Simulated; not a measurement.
Si (diamond structure), cell Si64, with the crystal as the starting point [in the run: it stayed crystalline; mean temperature 298 K (target 300 K); density 2.25 g/cm³, volume +3 % from the start crystal's; Γ point only, which a denser mesh shifts by -0.7 GPa in pressure and 0.03 eV/Å in forces]. 

Task: Sketch as numbers the mass-weighted velocity spectrum (vibrational or phonon density of states, unit area over THz) that PBE gives.

Result: 
```json
[
 {"f (THz)": "0.3", "total": "0.000"},
 {"f (THz)": "1.0", "total": "0.000"},
 {"f (THz)": "1.6", "total": "0.000"},
 {"f (THz)": "2.3", "total": "0.001"},
 {"f (THz)": "3.0", "total": "0.086"},
 {"f (THz)": "3.7", "total": "0.15"},
 {"f (THz)": "4.4", "total": "0.050"},
 {"f (THz)": "5.1", "total": "0.000"},
 {"f (THz)": "5.8", "total": "0.10"},
 {"f (THz)": "6.5", "total": "0.14"},
 {"f (THz)": "7.2", "total": "0.046"},
 {"f (THz)": "7.9", "total": "0.041"},
 {"f (THz)": "8.6", "total": "0.041"},
 {"f (THz)": "9.3", "total": "0.002"},
 {"f (THz)": "9.9", "total": "0.055"},
 {"f (THz)": "10.6", "total": "0.029"},
 {"f (THz)": "11.3", "total": "0.084"},
 {"f (THz)": "12.0", "total": "0.13"},
 {"f (THz)": "12.7", "total": "0.064"},
 {"f (THz)": "13.4", "total": "0.19"},
 {"f (THz)": "14.1", "total": "0.19"},
 {"f (THz)": "14.8", "total": "0.030"},
 {"f (THz)": "15.5", "total": "0.014"},
 {"f (THz)": "16.2", "total": "0.001"},
 {"f (THz)": "16.9", "total": "0.001"}
]
```
Each row is the mean over a bin 0.7 THz wide; the run resolves 0.5 THz. So small a cell holds few wavevectors, so the spectrum is spikier than the bulk's.
